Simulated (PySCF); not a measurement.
Gas-phase reaction: 4 WO2(OH)2 + C4H8 (trans-2-butene) → 2 W2O6 + 4 CH3OH

Computed with PySCF (xtb for GFN2) and rigid-rotor harmonic-oscillator thermochemistry at 1 bar. † marks an energy on the PBE0/def2-TZVP geometry and frequencies; other levels use their own. All species are closed-shell singlets. B3LYP is the form with VWN-RPA correlation. W: scalar-relativistic def2 core potential, no spin-orbit coupling. No R ln 2 is added for the mirror-image form of WO2(OH)2. W2O6: computed as isolated molecules; such fragments, hydroxides, amides, oligomers or adducts are transient or little studied in the gas. The harmonic model lacks anharmonicity and excited electronic states, which grow with temperature; levels with a mode under 35 cm⁻¹ are left out. Internal rotation in C4H8 (trans-2-butene), CH3OH is treated as a harmonic vibration of one conformer, which makes the entropy rough. Soft modes under 120 cm⁻¹ make the harmonic entropy rough for W2O6. Warning, point group unlike the PBE0 one: WO2(OH)2 (GFN2-xTB).

ΔH° and ΔS° at 298 K: B3LYP/def2-TZVP† 498 kJ, 104 J/K; GFN2-xTB 359 kJ, 95 J/K; HF/def2-TZVP† 498 kJ, 104 J/K; M06-2X/def2-TZVP† 496 kJ, 104 J/K; PBE0/def2-SVP† 520 kJ, 104 J/K.

Q: With the heat capacities included, give log10 K (1 bar) at 500, 1000, 1200, 2000, 2500 K from B3LYP/def2-TZVP†, GFN2-xTB, HF/def2-TZVP†, M06-2X/def2-TZVP†, PBE0/def2-SVP†.

A: 
```csv
T (K),B3LYP/def2-TZVP†,GFN2-xTB,HF/def2-TZVP†,M06-2X/def2-TZVP†,PBE0/def2-SVP†
500,-46.9,-32.9,-46.9,-46.7,-49.3
1000,-22.0,-15.4,-22.0,-21.9,-23.2
1200,-18.0,-12.6,-18.0,-17.9,-19.0
2000,-10.2,-7.3,-10.2,-10.1,-10.7
2500,-7.9,-5.7,-7.9,-7.8,-8.3
```
